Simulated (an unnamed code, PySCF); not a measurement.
CH8N2Sn, SMILES [SnH]([NH2])([NH2])[CH3]. Atoms are numbered in the order given.

```xyz
12

Sn    -0.0245    -0.1179    -0.2068
C      1.8673    -0.3104     0.8081
N     -1.4233    -1.0702     0.9822
N     -0.3016     1.9009    -0.5568
H     -0.1269    -0.8759    -1.7467
H      1.9332    -1.3011     1.2792
H      1.9576     0.4666     1.5812
H      2.6886    -0.1914     0.0876
H     -2.3701    -1.0333     0.6017
H     -1.4703    -0.6899     1.9288
H     -1.1609     2.1096    -1.0671
H     -0.3227     2.4571     0.2993
```

The structure is a stationary point at B3LYP-D3(BJ)/def2-SVP. The structure was generated by enumeration; whether it is a known compound was not checked. The def2 effective core potentials stand for the cores of Sn; spin–orbit coupling is left out. The values are those of a single conformer.

Two levels are set side by side: PBE-D3(BJ)/def2-SVP (unnamed code) and B3LYP-D3(BJ)/def2-SVP (unnamed code). Each level has its own optimised geometry; the coordinates shown are those of the second. Frequencies come from the Hessian of PySCF at each geometry. Differences are taken from unrounded values.

```csv
quantity,B3LYP-D3(BJ),PBE-D3(BJ),PBE-D3(BJ) minus B3LYP-D3(BJ)
mean bond length (Å),1.399,1.409,0.010
bond Sn1–C2 (Å),2.156,2.159,0.004
bond Sn1–N3 (Å),2.068,2.085,0.017
bond Sn1–N4 (Å),2.068,2.084,0.017
bond Sn1–H5 (Å),1.719,1.730,0.011
bond C2–H6 (Å),1.099,1.106,0.007
bond C2–H7 (Å),1.100,1.107,0.007
bond C2–H8 (Å),1.099,1.106,0.007
bond N3–H9 (Å),1.021,1.030,0.009
bond N3–H10 (Å),1.021,1.030,0.009
bond N4–H11 (Å),1.021,1.030,0.009
bond N4–H12 (Å),1.021,1.030,0.009
highest harmonic wavenumber (cm⁻¹),3585,3496,-89
mean harmonic wavenumber (cm⁻¹),1346,1315,-31
zero-point energy (kcal/mol),57.74,56.40,-1.34
```

GGA bonds tend to be longer and softer than those of functionals with exact exchange. Differences between two approximate levels are no errors against the true value.
